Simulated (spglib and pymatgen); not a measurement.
```
Rb2Te3
1.0
   16.24681     0.00000     0.00000
    0.00000    10.75268     0.00000
    0.00000     0.00000     4.79233
Rb Te
8 12
Direct
  0.37672   0.96895   0.71948
  0.62328   0.03105   0.28052
  0.12328   0.03105   0.21948
  0.87672   0.96895   0.78052
  0.87672   0.53105   0.78052
  0.12328   0.46895   0.21948
  0.62328   0.46895   0.28052
  0.37672   0.53105   0.71948
  0.48567   0.75000   0.19289
  0.51433   0.25000   0.80711
  0.01433   0.25000   0.69289
  0.98567   0.75000   0.30711
  0.25925   0.75000   0.29246
  0.74075   0.25000   0.70754
  0.24075   0.25000   0.79246
  0.75925   0.75000   0.20754
  0.12412   0.75000   0.66749
  0.87588   0.25000   0.33251
  0.37588   0.25000   0.16749
  0.62412   0.75000   0.83251
```

### Question
Compute the reciprocal basis b1, b2, b3 (a_i·b_j = 2π δ_ij).

### Answer
rows in 1/Å:
```
0.3867  0.0000  0.0000
0.0000  0.5843  0.0000
0.0000  0.0000  1.3111
```

Zone volume 0.2963 Å⁻³.

### Question
How many irreducible k-points remain of a Γ-centred 4×4×10 mesh, with time reversal?

### Answer
54 of 160.

Coordinates from mp-2095 of the Materials Project (computed, not measured). Analysis: spglib and pymatgen, 0.01 Å.
